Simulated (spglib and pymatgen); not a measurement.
Space group Immm (No. 71); a = 3.1521 Å, b = 4.5628 Å, c = 7.0992 Å, α = 90.00°, β = 90.00°, γ = 90.00°

```csv
atom,site,symmetry,x,y,z
Fe,2a,mmm,0.0000,0.0000,0.0000
B,4h,m2m,0.0000,0.2066,0.5000
W,4j,mm2,0.0000,0.5000,0.2032
```

Task: Which reflections appear in the electron diffraction pattern down [101]?

Result: one of each Friedel pair, out to 0.94 1/Å (kinematic intensities, thin crystal, no double diffraction; above 0.5 % of the strongest):

```
hkl      g (1/Å)  d (Å)  I (%)
-------  -------  -----  -----
1 0 -1     0.347  2.881     14
020        0.438  2.281    100
1 2 -1     0.559  1.788     26
1 -2 -1    0.559  1.788     26
2 0 -2     0.694  1.440    7.1
2 2 -2     0.821  1.218     13
2 -2 -2    0.821  1.218     13
040        0.877  1.141     39
1 4 -1     0.943  1.061    4.5
1 -4 -1    0.943  1.061    4.5
```

Structure: Materials Project mp-1068296, relaxed with DFT. Analysis: spglib and pymatgen, 0.01 Å.
